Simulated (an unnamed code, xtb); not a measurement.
Species: PbF₂ (charge -1, doublet). SMILES of the parent species: [F][Pb][F]
Coordinates optimised at B3LYP-D3(BJ)/def2-TZVP (unnamed code):
```xyz
3

Pb     0.0187    -0.0079     0.2533
F      0.7459     1.4403    -1.1716
F     -0.9161    -1.3686    -1.1363
```
Charge -1, spin multiplicity 2.

Harmonic wavenumbers from GFN2-xTB (xtb, at its own minimum), cm⁻¹: 83, 252, 277.

Problem. Give the harmonic wavenumbers at B3LYP-D3(BJ)/def2-TZVP (unnamed code, finite differences of forces, unscaled).

Solution. 133, 401, 422 cm⁻¹. Zero-point energy 1.4 kcal/mol.

Problem. From these and the geometry, give the ideal-gas thermochemistry at 298.15 K and 1 atm (rigid rotor, harmonic oscillator).

Solution. Point group C2v, rotational symmetry number 2. Rotational constants 7.897, 4.994, 3.059 GHz. S(trans) 42.39, S(rot) 24.01, S(vib) 4.74, S(elec, spin only) 1.38, S 72.5 cal/(mol K). H(298) - H(0) 3.17 kcal/mol; G - E(el) -17.1 kcal/mol.
